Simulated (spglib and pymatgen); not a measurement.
**InNi2SbO6: a form to analyse**

```cif
data_In3Ni6O18Sb3
_chemical_formula_sum 'In3 Ni6 Sb3 O18'
_space_group_name_H-M_alt 'R3 :H'
_space_group_IT_number 146
_space_group_name_Hall 'R 3'
_cell_length_a 5.28631
_cell_length_b 5.28631
_cell_length_c 14.24000
_cell_angle_alpha 90.000
_cell_angle_beta 90.000
_cell_angle_gamma 120.000
loop_
_atom_site_label
_atom_site_type_symbol
_atom_site_symmetry_multiplicity
_atom_site_Wyckoff_symbol
_atom_site_fract_x
_atom_site_fract_y
_atom_site_fract_z
_atom_site_occupancy
In1 In 3 a 0.00000 0.00000 0.20568 1
Ni1 Ni 3 a 0.00000 0.00000 0.99837 1
Ni2 Ni 3 a 0.00000 0.00000 0.49317 1
Sb1 Sb 3 a 0.00000 0.00000 0.69595 1
O1 O 9 b 0.31847 0.01053 0.09440 1
O2 O 9 b 0.03546 0.65163 0.26668 1
```

### Question
Treat the ions as point charges In +3, Ni +2, Sb +5, O -2: what are the Madelung potentials and the lattice sum per formula unit?

### Answer
Ewald energy -368.08 eV per InNi2SbO6 (-35515 kJ/mol). Potentials: In (3a) -32.24 V, Ni (3a at 0.000, 0.000, 0.998) -25.39 V, Ni (3a at 0.000, 0.000, 0.493) -25.33 V, Sb (3a) -49.62 V, O (9b at 0.318, 0.011, 0.094) 24.16 V, O (9b at 0.035, 0.652, 0.267) 24.16 V (zero of potential: the cell average). This is the point-charge term alone, without repulsion, polarisation or covalency.

Coordinates from mp-1078367 of the Materials Project (computed, not measured). Worked out with spglib and pymatgen to 0.01 Å.
